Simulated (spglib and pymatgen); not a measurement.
## Mg2Tl: one structure

This cell was written in a non-standard basis with a shifted origin.

```yaml
crystal:
  lattice:
    - [0.60603, -3.64594, 0.13141]
    - [4.43075, 4.25766, -6.38764]
    - [3.41016, -2.90896, 7.64656]
  atoms:
    - { symbol: Mg, position: [0.95354, 0.76413, 0.43155] }
    - { symbol: Mg, position: [0.07495, 0.48512, 0.53113] }
    - { symbol: Mg, position: [0.57495, 0.14272, 0.18873] }
    - { symbol: Mg, position: [0.19636, 0.38554, 0.81014] }
    - { symbol: Mg, position: [0.79594, 0.76413, 0.08916] }
    - { symbol: Mg, position: [0.35397, 0.04315, 0.81014] }
    - { symbol: Tl, position: [0.40829, 0.43080, 0.14348] }
    - { symbol: Tl, position: [0.74162, 0.09747, 0.47681] }
    - { symbol: Tl, position: [0.57495, 0.76413, 0.81014] }
```

Problem. Determine the space group and list the independent atoms.

Solution. Hexagonal, point group -6m2, Pearson symbol hP9; the primitive cell holds 9 atoms. Sites, in one of the equivalent choices of origin:

Space group P-62m (No. 189); a = b = 8.0550 Å, c = 3.6983 Å, α = β = 90.00°, γ = 120.00°

```
atom  site  symmetry       x       y       z
----  ----  --------  ------  ------  ------
Mg      3f       m2m  0.0000  0.2790  0.0000
Mg      3g       m2m  0.3786  0.3786  0.5000
Tl      2c      -6..  0.3333  0.6667  0.0000
Tl      1b      -62m  0.0000  0.0000  0.5000
```

Structure: Materials Project mp-567244, relaxed with DFT. By spglib and pymatgen, symprec 0.01 Å.
